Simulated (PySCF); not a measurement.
Gas-phase reaction: 3 CH3GeH3 + 6 GeH2 = 3 Ge3H8 + C3H6 (propylene)

Energies from PySCF, thermal terms from the rigid-rotor harmonic-oscillator model, ideal gas at 1 bar. † marks an energy on the PBE0/def2-TZVP geometry and frequencies; other levels use their own. CCSD(T) freezes the core. 6-31G* has spherical d functions here. All species are closed-shell singlets. B3LYP is the form with VWN-RPA correlation. Ge: all electrons, no relativistic terms. GeH2: computed as isolated molecules; such fragments, hydroxides, amides, oligomers or adducts are transient or little studied in the gas. CCSD(T) isn't extrapolated to the basis-set limit. The harmonic model lacks anharmonicity and excited electronic states, which grow with temperature; levels with a mode under 35 cm⁻¹ are left out. Internal rotation in CH3GeH3, Ge3H8, C3H6 (propylene) is treated as a harmonic vibration of one conformer, which makes the entropy rough.

ΔH° and ΔS° at 298 K: B3LYP/6-31G* -854 kJ, -700 J/K; B3LYP/def2-TZVP† -863 kJ, -706 J/K; BLYP/def2-TZVP† -797 kJ, -706 J/K; CCSD(T)/def2-SVP† -957 kJ, -706 J/K.

Q: With the heat capacities included, give log10 K (1 bar) at 600, 800, 1800, 2000, 2500 K from B3LYP/6-31G*, B3LYP/def2-TZVP†, BLYP/def2-TZVP†, CCSD(T)/def2-SVP†.

A: 
| T (K) | B3LYP/6-31G* | B3LYP/def2-TZVP† | BLYP/def2-TZVP† | CCSD(T)/def2-SVP† |
|---|---|---|---|---|
| 600 | 38.2 | 38.7 | 33.0 | 46.9 |
| 800 | 20.1 | 20.4 | 16.1 | 26.5 |
| 1800 | -8.8 | -8.9 | -10.8 | -6.2 |
| 2000 | -10.9 | -11.1 | -12.8 | -8.6 |
| 2500 | -14.6 | -14.8 | -16.2 | -12.9 |
